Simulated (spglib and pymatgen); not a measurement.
Simulated powder pattern, Cu Kα, λ = 1.54184 Å (kinematic, ideal powder, no thermal factors, no anomalous dispersion; the 14 strongest lines at most, above 1 %, up to 2θ = 90°):

```csv
2θ (°),I/Imax (%)
11.77,42
16.67,20
22.43,19
23.66,22
25.40,100
30.54,35
33.70,20
33.72,20
38.62,15
42.68,22
42.68,22
48.42,13
52.17,11
52.18,11
```

### Question
Pick the candidate that matches the pattern.
A. Cs2PdCl4, Cmcm (No. 63), a = 10.6368 Å, b = 10.6335 Å, c = 9.3262 Å, α = β = γ = 90.00°
B. Cs2As2Pd, Cmcm (No. 63), a = 7.0880 Å, b = 15.2438 Å, c = 6.3818 Å, α = β = γ = 90.00°
C. Cs2P2Pd, Cmcm (No. 63), a = 6.9089 Å, b = 15.0139 Å, c = 6.2268 Å, α = β = γ = 90.00°
D. Cs2Pd3Se4, Fmmm (No. 69), a = 6.5640 Å, b = 11.1647 Å, c = 14.5573 Å, α = β = γ = 90.00°

### Answer
A, Cs2PdCl4, Cmcm (No. 63), a = 10.6368 Å, b = 10.6335 Å, c = 9.3262 Å, α = β = γ = 90.00°

Other candidates: Cs2Pd3Se4, DFT-relaxed, Materials Project mp-11694; Cs2P2Pd, DFT-relaxed, Materials Project mp-1205610; Cs2As2Pd, DFT-relaxed, Materials Project mp-8857.

Structure: Materials Project mp-30314, relaxed with DFT. (spglib and pymatgen; tolerance 0.01 Å.)
